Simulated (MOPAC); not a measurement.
A run for MOPAC: PM7 on C2H2Cl2 (SMILES C=C(Cl)Cl).

```
PM7 1SCF PRECISE CHARGE=0 THREADS=1
C2H2Cl2

C     -0.58911291 1    -0.23090488 1     0.47658683 1
C      0.39428899 1     0.15454687 1    -0.31898128 1
Cl     1.03401311 1    -0.84923655 1    -1.57657626 1
Cl     1.15234935 1     1.70620545 1    -0.19219694 1
H     -0.95789235 1     0.42763481 1     1.24869718 1
H     -1.03364619 1    -1.20824571 1     0.36247046 1
```

The log:

```
*******************************************************************************
 **                                                                           **
 **                              MOPAC v23.2.5                                **
 **                                                                           **
 *******************************************************************************
 ** MOPAC's Digital Object Identifier: https://doi.org/10.5281/zenodo.6511958 **
 **                                                                           **
 ** Please cite the open-source release paper for use of this MOPAC version:  **
 ** J. E. Moussa and J. J. P. Stewart (2026)                                  **
 ** MOPAC: An open-source semiempirical molecular orbital program             **
 ** J. Open Source Softw., 11(119), 8025, https://doi.org/10.21105/joss.08025 **
 *******************************************************************************

                              PM7 CALCULATION RESULTS

 *******************************************************************************
 *  PM7        - The PM7 Hamiltonian to be used
 *
 *
 *
 *                 CHARGE ON SYSTEM = 0
 *
 *
 *
 *  PRECISE    - TIGHTER CRITERIA TO BE USED
 *  1SCF       - DO 1 SCF AND THEN STOP
 *  THREADS=1  - MULTI-THREADING NOT USED
 *  T=         - A TIME OF 172800.0 SECONDS REQUESTED
 *  DUMP=N     - RESTART FILE WRITTEN EVERY 7200.0 SECONDS REQUESTED
 *******************************************************************************
PM7 1SCF PRECISE CHARGE=0 THREADS=1
 C2H2Cl2

   ATOM   CHEMICAL          X               Y               Z
  NUMBER   SYMBOL      (ANGSTROMS)     (ANGSTROMS)     (ANGSTROMS)

     1       C         -0.58911291  *  -0.23090488  *   0.47658683  *
     2       C          0.39428899  *   0.15454687  *  -0.31898128  *
     3      Cl          1.03401311  *  -0.84923655  *  -1.57657626  *
     4      Cl          1.15234935  *   1.70620545  *  -0.19219694  *
     5       H         -0.95789235  *   0.42763481  *   1.24869718  *
     6       H         -1.03364619  *  -1.20824571  *   0.36247046  *



          CARTESIAN COORDINATES

    NO.       ATOM           X           Y           Z

     1         C         -0.5891     -0.2309      0.4766
     2         C          0.3943      0.1545     -0.3190
     3        Cl          1.0340     -0.8492     -1.5766
     4        Cl          1.1523      1.7062     -0.1922
     5         H         -0.9579      0.4276      1.2487
     6         H         -1.0336     -1.2082      0.3625

 General Reference for PM7:
 "Optimization of Parameters for Semiempirical Methods VI: More Modifications to the
 NDDO Approximations and Re-optimization of Parameters", J. J. P. Stewart, J. Mol. Mod., 1:32, 19 (2013)
 https://link.springer.com/article/10.1007/s00894-012-1667-x

           Empirical Formula: C2 H2 Cl2  =     6 atoms



      MOLECULAR POINT GROUP   :   C2v


      RHF CALCULATION, NO. OF DOUBLY OCCUPIED LEVELS = 12


 -------------------------------------------------------------------------------
 PM7 1SCF PRECISE CHARGE=0 THREADS=1
 C2H2Cl2



     1SCF WAS SPECIFIED, SO BFGS WAS NOT USED
     SCF FIELD WAS ACHIEVED


                              PM7 CALCULATION
                                                       MOPAC v23.2.5 Linux




          FINAL HEAT OF FORMATION =          1.49189 KCAL/MOL =       6.24208 KJ/MOL


          COSMO AREA              =        111.56 SQUARE ANGSTROMS
          COSMO VOLUME            =         97.81 CUBIC ANGSTROMS

          IONIZATION POTENTIAL    =         10.582921 EV
          HOMO LUMO ENERGIES (EV) =        -10.583 -0.218
          NO. OF FILLED LEVELS    =         12
          MOLECULAR WEIGHT        =         96.9438         POINT GROUP:  C2v

          MOLECULAR DIMENSIONS (Angstroms)

            Atom       Atom       Distance
            H     6   Cl     4     3.68514
            H     5   Cl     3     3.63646
           Cl     3    C     1     0.00001


          SCF CALCULATIONS        =          1





   ATOM   CHEMICAL          X               Y               Z
  NUMBER   SYMBOL      (ANGSTROMS)     (ANGSTROMS)     (ANGSTROMS)

     1       C         -0.58911291  *  -0.23090488  *   0.47658683  *
     2       C          0.39428899  *   0.15454687  *  -0.31898128  *
     3      Cl          1.03401311  *  -0.84923655  *  -1.57657626  *
     4      Cl          1.15234935  *   1.70620545  *  -0.19219694  *
     5       H         -0.95789235  *   0.42763481  *   1.24869718  *
     6       H         -1.03364619  *  -1.20824571  *   0.36247046  *

                             CARTESIAN COORDINATES

   1    C       -0.589112910    -0.230904880     0.476586830
   2    C        0.394288990     0.154546870    -0.318981280
   3   Cl        1.034013110    -0.849236550    -1.576576260
   4   Cl        1.152349350     1.706205450    -0.192196940
   5    H       -0.957892350     0.427634810     1.248697180
   6    H       -1.033646190    -1.208245710     0.362470460


           Empirical Formula: C2 H2 Cl2  =     6 atoms



      MOLECULAR POINT GROUP   :   C2v


                  EIGENVALUES
 -29.21432 -25.78686 -25.37948 -19.29227 -17.05222 -15.58245 -13.83268 -13.42983
 -11.74655 -11.74464 -11.52454 -10.58292  -0.21751  -0.02225   0.53538   4.20854
   5.18168   5.46237  67.93327  68.10202  68.54709  68.78173  68.82667  68.83859
  69.32061  69.42000  69.68445  69.71542


              NET ATOMIC CHARGES AND DIPOLE CONTRIBUTIONS

  ATOM NO.   TYPE          CHARGE      No. of ELECS.   s-Pop       p-Pop       d-Pop
    1          C          -0.320454        4.3205     1.09919     3.22127
    2          C           0.042032        3.9580     1.14522     2.81275
    3         Cl          -0.044836        7.0448     1.98308     5.05619     0.00556
    4         Cl          -0.044836        7.0448     1.98308     5.05619     0.00556
    5          H           0.184047        0.8160     0.81595
    6          H           0.184047        0.8160     0.81595
 DIPOLE           X         Y         Z       TOTAL
 POINT-CHG.    -1.245    -0.488     1.007     1.674
 HYBRID        -0.022    -0.008     0.017     0.029
 SUM           -1.267    -0.496     1.025     1.703


          ATOMIC ORBITAL ELECTRON POPULATIONS

     Atom    s        px        py        pz      x^2-y^2     xz        z^2       yz        xy
    1  C   1.09919   1.02761   1.13451   1.05915
    2  C   1.14522   0.98307   0.87329   0.95639
    3 Cl   1.98308   1.86187   1.67421   1.52010   0.00062   0.00157   0.00090   0.00177   0.00070
    4 Cl   1.98308   1.81452   1.27342   1.96825   0.00131   0.00035   0.00088   0.00083   0.00218
    5  H   0.81595
    6  H   0.81595

 **********************
 *                    *
 * JOB ENDED NORMALLY *
 *                    *
 **********************




 == MOPAC DONE ==
```

The run finished.

Cost: around 0.020 core-seconds (rough).
